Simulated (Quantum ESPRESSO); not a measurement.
Output of a Quantum ESPRESSO run (abridged):

```
     G-vector sticks info
     --------------------
     sticks:   dense  smooth     PW     G-vecs:    dense   smooth      PW
     Sum        3273    2591    707               154939   110839   15843

     bravais-lattice index     =            0
     lattice parameter (alat)  =       9.4294  a.u.
     unit-cell volume          =    3244.4540 (a.u.)^3
     number of atoms/cell      =           40
     number of atomic types    =            3
     number of electrons       =       200.00
     number of Kohn-Sham states=          120
     kinetic-energy cutoff     =      40.0000  Ry
     charge density cutoff     =     200.0000  Ry
     scf convergence threshold =      1.0E-10
     mixing beta               =       0.7000
     number of iterations used =            8  plain     mixing
     Exchange-correlation= SLA  PZ   NOGX NOGC
                           (   1   1   0   0   0   0   0)

     crystal axes: (cart. coord. in units of alat)
               a(1) = (   1.000000   0.000000   0.000000 )
               a(2) = (   0.000000   2.309359   0.000000 )
               a(3) = (  -0.997838   0.000000   1.675690 )

     reciprocal axes: (cart. coord. in units 2 pi/alat)
               b(1) = (  1.000000 -0.000000  0.595479 )
               b(2) = (  0.000000  0.433021 -0.000000 )
               b(3) = (  0.000000  0.000000  0.596769 )

     ./te_lda_v1.uspp.F.UPF
     Pseudo is Ultrasoft + core correction, Zval =  6.0
     Using radial grid of  891 points,  5 beta functions with:
     Q(r) pseudized with  6 coefficients,  rinner =    1.800   1.800   1.800
                                                       1.800   1.800

     ./h_lda_v1.4.uspp.F.UPF
     Pseudo is Ultrasoft, Zval =  1.0
     Using radial grid of  615 points,  2 beta functions with:
     Q(r) pseudized with  8 coefficients,  rinner =    0.700

     ./o_lda_v1.2.uspp.F.UPF
     Pseudo is Ultrasoft + core correction, Zval =  6.0
   [... lines left out ...]
        38        O      tau(  38) = (   0.7344894   1.1580417   0.0173886  )
        39        O      tau(  39) = (  -0.2491890   2.3039455   0.7657855  )
        40        O      tau(  40) = (  -0.7426627   0.0178098   1.6054019  )

     number of k points=     8  Gaussian smearing, width (Ry)=  0.0007
                       cart. coord. in units 2pi/alat
        k(    1) = (   0.0000000   0.0000000   0.0000000), wk =   0.1666667
        k(    2) = (   0.0000000   0.0000000  -0.2983845), wk =   0.1666667
        k(    3) = (   0.0000000  -0.2165103   0.0000000), wk =   0.1666667
        k(    4) = (   0.0000000  -0.2165103  -0.2983845), wk =   0.1666667
        k(    5) = (   0.3333333   0.0000000   0.1984929), wk =   0.3333333
        k(    6) = (   0.3333333   0.0000000  -0.0998916), wk =   0.3333333
        k(    7) = (   0.3333333  -0.2165103   0.1984929), wk =   0.3333333
        k(    8) = (   0.3333333  -0.2165103  -0.0998916), wk =   0.3333333

     Dense  grid:   154939 G-vectors     FFT dimensions: (  45, 100,  90)

     Smooth grid:   110839 G-vectors     FFT dimensions: (  40,  90,  75)

     Initial potential from superposition of free atoms

     starting charge     199.9984, renormalised to     200.0000
     Self-consistent Calculation

     iteration #  1     ecut=    40.00 Ry     beta= 0.70
     Davidson diagonalization with overlap
     ethr =  1.00E-02,  avg # of iterations =  2.0

     total energy              =    -989.93813141 Ry
     estimated scf accuracy    <      10.64891021 Ry

     iteration #  2     ecut=    40.00 Ry     beta= 0.70
     Davidson diagonalization with overlap
     ethr =  5.32E-03,  avg # of iterations =  3.0

     total energy              =    -992.14719798 Ry
     estimated scf accuracy    <      14.97012401 Ry

     iteration #  3     ecut=    40.00 Ry     beta= 0.70
     Davidson diagonalization with overlap
     ethr =  5.32E-03,  avg # of iterations =  2.0

     total energy              =    -994.89152747 Ry
     estimated scf accuracy    <       0.99756772 Ry

   [... 14 blocks of this kind left out ...]

     iteration # 18     ecut=    40.00 Ry     beta= 0.70
     Davidson diagonalization with overlap
     ethr =  1.00E-13,  avg # of iterations =  2.0

     total energy              =    -995.07983951 Ry
     estimated scf accuracy    <          1.7E-10 Ry

     iteration # 19     ecut=    40.00 Ry     beta= 0.70
     Davidson diagonalization with overlap
     ethr =  1.00E-13,  avg # of iterations =  2.0
     End of self-consistent calculation

          k = 0.0000 0.0000 0.0000 ( 13867 PWs)   bands (ev):

   -16.3130 -16.0638 -15.5571 -15.4278 -15.2106 -15.0808 -15.0588 -14.7796
   -14.2339 -14.1429 -14.0180 -13.9882 -13.7568 -13.6875 -13.5796 -13.4497
   -13.1747 -13.1366 -13.0829 -12.9373 -12.8543 -12.5998 -12.4892 -12.2815
    -7.7812  -7.4007  -7.3409  -6.7085  -6.6339  -6.6250  -4.7134  -4.4040
    -3.2177  -3.1491  -3.0462  -2.9702  -2.7182  -2.4966  -2.3878  -2.2197
    -2.0439  -1.8069  -1.6952  -1.4894  -1.4079  -1.1616  -1.0726  -0.9436
    -0.8290  -0.7685  -0.5054  -0.3715  -0.2749  -0.1465   0.0222   0.0604
     0.4199   0.5742   0.7675   0.9099   0.9881   1.0703   1.0866   1.1432
     1.2575   1.3018   1.3937   1.5255   1.5859   1.6818   1.7581   1.7993
     1.9437   2.0101   2.1378   2.2204   2.2905   2.3517   2.3844   2.4256
     2.4709   2.5571   2.6048   2.6802   2.7373   2.7641   2.8396   2.9198
     2.9749   3.0102   3.0954   3.1193   3.1527   3.1818   3.2802   3.4173
     3.5144   3.6256   3.7904   4.0088   5.9149   5.9192   6.6629   7.1741
     7.7350   7.9822   8.4596   8.5899   8.7294   8.9737   9.1950   9.3220
     9.3837   9.7201   9.9375  10.1825  10.5748  10.7454  10.9932  11.1219

          k = 0.0000 0.0000-0.2984 ( 13844 PWs)   bands (ev):

   -16.1764 -16.1442 -15.5949 -15.4447 -15.3608 -15.2254 -14.9586 -14.6538
   -14.1992 -14.1040 -13.9784 -13.9144 -13.7087 -13.6915 -13.5764 -13.4403
   -13.2274 -13.1633 -13.1179 -12.9645 -12.8744 -12.6304 -12.4168 -12.3482
    -7.6892  -7.5444  -7.2933  -7.1546  -6.3664  -6.2642  -4.6835  -4.6376
    -3.2672  -3.1970  -3.0081  -2.9554  -2.8774  -2.8408  -2.2130  -1.9156
    -1.8749  -1.6872  -1.5497  -1.5180  -1.3098  -1.2399  -1.1570  -1.0604
    -0.9636  -0.8595  -0.3876  -0.3026  -0.2778  -0.2621   0.1330   0.1671
     0.4837   0.5383   0.7716   0.8083   0.8838   0.9463   1.1244   1.1653
     1.3248   1.3946   1.5223   1.5925   1.6334   1.7426   1.8014   1.8651
     2.0110   2.0319   2.0767   2.1253   2.1771   2.2468   2.2664   2.3293
     2.3800   2.4995   2.5813   2.6225   2.6965   2.7650   2.8490   2.9134
   [... lines left out ...]
     the Fermi energy is     4.5277 ev
!    total energy              =    -995.07983951 Ry
   [... lines left out ...]

     convergence has been achieved in  19 iterations

     Forces acting on atoms (cartesian axes, Ry/au):

     atom    1 type  1   force =    -0.00234718   -0.00826144    0.04856592
     atom    2 type  1   force =     0.03340177    0.00267330   -0.03356659
     atom    3 type  1   force =     0.04878377   -0.01646686   -0.02276585
     atom    4 type  1   force =    -0.04976614    0.04321850    0.08036781
     atom    5 type  1   force =    -0.02764124    0.03406335   -0.04896023
     atom    6 type  1   force =    -0.05129656   -0.02176036   -0.03295423
   [... 29 lines left out ...]
     atom   36 type  3   force =    -0.00210924   -0.05761645   -0.02908094
     atom   37 type  3   force =     0.02005052   -0.02867365   -0.00280425
     atom   38 type  3   force =     0.00724858    0.00762970    0.00314270
     atom   39 type  3   force =     0.00948101   -0.00467530    0.00328446
     atom   40 type  3   force =     0.03718976   -0.04865977   -0.00631953

     Total force =     0.368805     Total SCF correction =     0.000012

          total   stress  (Ry/bohr**3)                   (kbar)     P=       22.08
   0.00010465  -0.00004438   0.00002098           15.40       -6.53        3.09
  -0.00004438   0.00021194  -0.00002023           -6.53       31.18       -2.98
   0.00002098  -0.00002023   0.00013364            3.09       -2.98       19.66

   JOB DONE.
```

Problem. What input produced this log?

Solution. Other spellings and defaults could give the same log, and not every line can be read from it. The input that was run (DFT, LDA (PZ), plane waves, GBRV 1.5 ultrasoft (LDA) pseudopotentials):

```fortran
&CONTROL
 calculation = 'scf'
 outdir = './tmp'
 pseudo_dir = './'
 tprnfor = .true.
 tstress = .true.
/
&SYSTEM
 ibrav = 0
 celldm(1) = 9.42943101
 nat = 40
 ntyp = 3
 ecutwfc = 40
 ecutrho = 200
 occupations = 'smearing'
 smearing = 'gauss'
 degauss = 0.000734986
/
&ELECTRONS
 conv_thr = 1e-10
/
ATOMIC_SPECIES
Te   127.6000  te_lda_v1.uspp.F.UPF
H      1.0080  h_lda_v1.4.uspp.F.UPF
O     15.9990  o_lda_v1.2.uspp.F.UPF
ATOMIC_POSITIONS {crystal}
Te    0.56165200    0.63524700    0.53998400
Te    0.56036300    0.36481600    0.04618300
Te    0.97063100    0.86178500    0.45352000
Te    0.97282400    0.13728400    0.94858500
Te    0.81637000    0.34427900    0.66736500
Te    0.82343900    0.65330200    0.16824600
Te    0.98406100    0.15690300    0.33223400
Te    0.98203000    0.84936800    0.82988500
H     0.53317800    0.55423100    0.78291300
H     0.53036200    0.44714900    0.28250700
H     0.42063300    0.93413200    0.31734500
H     0.41683600    0.06422100    0.81295400
H     0.07285100    0.38492500    0.51888300
H     0.07155400    0.61994300    0.01877500
H     0.53356500    0.12526600    0.50750700
H     0.52813000    0.87459200    0.01022300
O     0.94591900    0.68457200    0.73402900
O     0.94274500    0.31423200    0.23505100
O     0.97821900    0.81017000    0.26312200
O     0.96459700    0.18573100    0.75896200
O     0.35798800    0.77029800    0.58258900
O     0.37082800    0.23023400    0.09191200
O     0.67715900    0.72710900    0.40569300
O     0.68170900    0.27034900    0.91021900
O     0.45035100    0.53168600    0.66702600
O     0.45985200    0.46939500    0.17031300
O     0.61700000    0.95923300    0.32760700
O     0.61404500    0.03842100    0.82590700
O     0.98053400    0.91446900    0.64414900
O     0.98837900    0.08388300    0.14679100
O     0.17266800    0.58093400    0.35423600
O     0.16714700    0.41703200    0.85047200
O     0.05290600    0.30603900    0.55625900
O     0.04371100    0.69075400    0.05424500
O     0.43266700    0.19565300    0.44492800
O     0.42885600    0.80753500    0.94403000
O     0.74643800    0.49800400    0.51104400
O     0.74484400    0.50145600    0.01037700
O     0.20682000    0.99765600    0.45699700
O     0.21332000    0.00771200    0.95805400
K_POINTS {automatic}
3 2 2  0 0 0
CELL_PARAMETERS {alat}
   1.00000000     0.00000000     0.00000000
   0.00000000     2.30935862     0.00000000
  -0.99783801     0.00000000     1.67569040
```

The starting cell comes from a database of computed structures (which also holds hypothetical and non-ambient phases and stackings), without a prior relaxation at this level. Its atoms were displaced at random from the sites of space group no. 7. Forces in this geometry exceed 1 eV/Å.
